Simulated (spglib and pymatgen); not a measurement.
Rb2PtF6 structure problem

```cif
data_F6PtRb2
_chemical_formula_sum 'Rb2 Pt1 F6'
_space_group_name_H-M_alt 'P-3m1'
_space_group_IT_number 164
_space_group_name_Hall '-P 3 2"'
_cell_length_a 5.92502
_cell_length_b 5.92502
_cell_length_c 4.76580
_cell_angle_alpha 90.000
_cell_angle_beta 90.000
_cell_angle_gamma 120.000
loop_
_atom_site_label
_atom_site_type_symbol
_atom_site_symmetry_multiplicity
_atom_site_Wyckoff_symbol
_atom_site_fract_x
_atom_site_fract_y
_atom_site_fract_z
_atom_site_occupancy
Rb1 Rb 2 d 0.66667 0.33333 0.28902 1
Pt1 Pt 1 a 0.00000 0.00000 0.00000 1
F1 F 6 i 0.16023 0.32046 0.22278 1
```

### Question
Compute the powder pattern for Co Kα radiation (λ = 1.79026 Å).

### Answer
Simulated powder pattern, Co Kα, λ = 1.79026 Å (kinematic, ideal powder, no thermal factors, no anomalous dispersion; the 30 strongest lines at most, above 1 %, up to 2θ = 90°):

```json
[
 {"2θ (°)": "20.09", "I/Imax (%)": "36", "hkl": "(1 0 -1 0)"},
 {"2θ (°)": "21.65", "I/Imax (%)": "17", "hkl": "(0001)"},
 {"2θ (°)": "29.71", "I/Imax (%)": "100", "hkl": "(1 0 -1 1)+(0 1 -1 1)"},
 {"2θ (°)": "35.17", "I/Imax (%)": "57", "hkl": "(1 1 -2 0)"},
 {"2θ (°)": "41.68", "I/Imax (%)": "14", "hkl": "(1 1 -2 1)"},
 {"2θ (°)": "46.69", "I/Imax (%)": "50", "hkl": "(0 2 -2 1)+(2 0 -2 1)"},
 {"2θ (°)": "48.94", "I/Imax (%)": "29", "hkl": "(0 1 -1 2)+(1 0 -1 2)"},
 {"2θ (°)": "54.97", "I/Imax (%)": "4.3", "hkl": "(2 1 -3 0)"},
 {"2θ (°)": "57.64", "I/Imax (%)": "1.7", "hkl": "(1 1 -2 2)"},
 {"2θ (°)": "59.78", "I/Imax (%)": "29", "hkl": "(2 1 -3 1)+(1 2 -3 1)"},
 {"2θ (°)": "61.68", "I/Imax (%)": "23", "hkl": "(2 0 -2 2)+(0 2 -2 2)"},
 {"2θ (°)": "63.11", "I/Imax (%)": "11", "hkl": "(3 0 -3 0)"},
 {"2θ (°)": "67.56", "I/Imax (%)": "3.9", "hkl": "(0 3 -3 1)+(3 0 -3 1)"},
 {"2θ (°)": "68.59", "I/Imax (%)": "1.9", "hkl": "(0003)"},
 {"2θ (°)": "72.29", "I/Imax (%)": "3.4", "hkl": "(0 1 -1 3)+(1 0 -1 3)"},
 {"2θ (°)": "73.04", "I/Imax (%)": "21", "hkl": "(1 2 -3 2)+(2 1 -3 2)"},
 {"2θ (°)": "74.36", "I/Imax (%)": "14", "hkl": "(2 2 -4 0)"},
 {"2θ (°)": "77.95", "I/Imax (%)": "2.0", "hkl": "(3 1 -4 0)"},
 {"2θ (°)": "78.52", "I/Imax (%)": "3.4", "hkl": "(2 2 -4 1)"},
 {"2θ (°)": "79.49", "I/Imax (%)": "12", "hkl": "(1 1 -2 3)"},
 {"2θ (°)": "82.06", "I/Imax (%)": "13", "hkl": "(1 3 -4 1)+(3 1 -4 1)"},
 {"2θ (°)": "83.02", "I/Imax (%)": "5.8", "hkl": "(2 0 -2 3)+(0 2 -2 3)"}
]
```

The structure is the DFT-relaxed one (GGA, GGA+U or r2SCAN) of Materials Project entry mp-8192. By spglib and pymatgen, symprec 0.01 Å.
